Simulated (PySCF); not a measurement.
Gas-phase reaction: GeF2 + 3 ClF ⇌ GeCl3 + 5 F

Computed with PySCF and rigid-rotor harmonic-oscillator thermochemistry at 1 bar. † marks an energy on the PBE0/def2-TZVP geometry and frequencies; other levels use their own. MP2 and CCSD(T) freeze the core. Open shells (unrestricted): GeCl3 (multiplicity 2), F (multiplicity 2); the rest are closed-shell singlets. Spin-orbit splitting is ignored; it lowers the true energy and changes the entropy of F. B3LYP is the form with VWN-RPA correlation. Ge: all electrons, no relativistic terms. GeCl3: computed as isolated molecules; such fragments, hydroxides, amides, oligomers or adducts are transient or little studied in the gas. MP2 isn't extrapolated to the basis-set limit. CCSD(T) isn't extrapolated to the basis-set limit.

| level | ΔH°(298 K), kJ |
|---|---|
| B3LYP/def2-TZVP† | ___ |
| BLYP/def2-TZVP† | 956 |
| CCSD(T)/def2-SVP† | ___ |
| M06-2X/def2-TZVP† | ___ |
| MP2/def2-SVP† | 725 |
| PBE/def2-TZVP† | 963 |
| PBE0/def2-TZVP | 786 |
| r2SCAN/def2-TZVP† | 802 |
| ωB97M-V/def2-TZVP† | 846 |
| ωB97X-V/def2-TZVP† | ___ |

**Question.** Some entries are withheld; supply them.

**Answer.** 
- B3LYP/def2-TZVP†, ΔH°(298 K), kJ: 846
- CCSD(T)/def2-SVP†, ΔH°(298 K), kJ: 659
- M06-2X/def2-TZVP†, ΔH°(298 K), kJ: 811
- ωB97X-V/def2-TZVP†, ΔH°(298 K), kJ: 834
